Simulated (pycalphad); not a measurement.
An equivalent pycalphad script:

```python
from pycalphad import Database, equilibrium, calculate, variables as v
import numpy as np
db = Database('COST507.tdb')
comps = ['MG', 'CU', 'ZN', 'VA']
phases = ['BCC_B2', 'CUMG2', 'CUZN_GAMMA', 'FCC_A1', 'HCP_A3', 'HCP_ZN', 'LAVES_C14', 'LAVES_C15', 'LAVES_C36', 'LIQUID', 'MG2ZN11', 'MG2ZN3', 'MG7ZN3', 'MGZN', 'MGZN2']
eq = equilibrium(db, comps, phases, {v.X('CU'): 0.2359, v.X('ZN'): 0.0105, v.T: np.arange(1050, 349, -25), v.P: 101325, v.N: 1}, output=['HM', 'SM'])
```

Computed with pycalphad from the COST 507 light-alloy database (1999), at 1 atm. These are 1990s assessments: newer ones move some temperatures and phases. Amounts are mole fractions of atoms. Diffusion is slow at the low end, where real alloys seldom reach equilibrium.

Results at three of the temperatures:

```
T = 600.00 K, P = 101325 Pa, N = 1 mol of atoms
G = -29534 J/mol, H = 1023 J/mol, S = 50.93 J/(mol K)  (SER reference)
chemical potentials (J/mol): Mg -22674, Cu -50339, Zn -54514
phase             fraction      x(Mg)      x(Cu)      x(Zn)
CUMG2               0.6789     0.6667     0.3333       none
HCP_A3              0.2922     0.9970   5.73e-05     0.0030
LAVES_C15           0.0289     0.3352     0.3317     0.3331
```

```
T = 500.00 K, P = 101325 Pa, N = 1 mol of atoms
G = -24686 J/mol, H = -1727 J/mol, S = 45.92 J/(mol K)  (SER reference)
chemical potentials (J/mol): Mg -17795, Cu -45671, Zn -47762
phase             fraction      x(Mg)      x(Cu)      x(Zn)
CUMG2               0.6797     0.6667     0.3333       none
HCP_A3              0.2912     0.9985   7.08e-06     0.0015
LAVES_C15           0.0291     0.3339     0.3203     0.3458
```

```
T = 425.00 K, P = 101325 Pa, N = 1 mol of atoms
G = -21401 J/mol, H = -3726 J/mol, S = 41.59 J/(mol K)  (SER reference)
chemical potentials (J/mol): Mg -14493, Cu -42504, Zn -43092
phase             fraction      x(Mg)      x(Cu)      x(Zn)
CUMG2               0.6806     0.6667     0.3333       none
HCP_A3              0.2904     0.9993    7.8e-07   0.000692
LAVES_C15           0.0290     0.3335     0.3116     0.3550
```

Changes of the phase set, refined by bisection:

```json
[
 {"T (°C)": "537.5", "phases above": "liquid", "phases below": "CUMG2 + liquid"},
 {"T (°C)": "476.8", "phases above": "CUMG2 + liquid", "phases below": "CUMG2 + hcp + liquid"},
 {"T (°C)": "439 ± 1", "phases above": "CUMG2 + hcp + liquid", "phases below": "CUMG2 + hcp + LAVES_C15"}
]
```

Database names, with the compositions (at.%) that they take in these runs: CUMG2: Mg 67 Cu 33; LAVES_C15: Zn 32-36 Mg 33 Cu 30-34. HCP_A3 is hcp. An entry "none" or "no" means that the model of the phase leaves that element out.
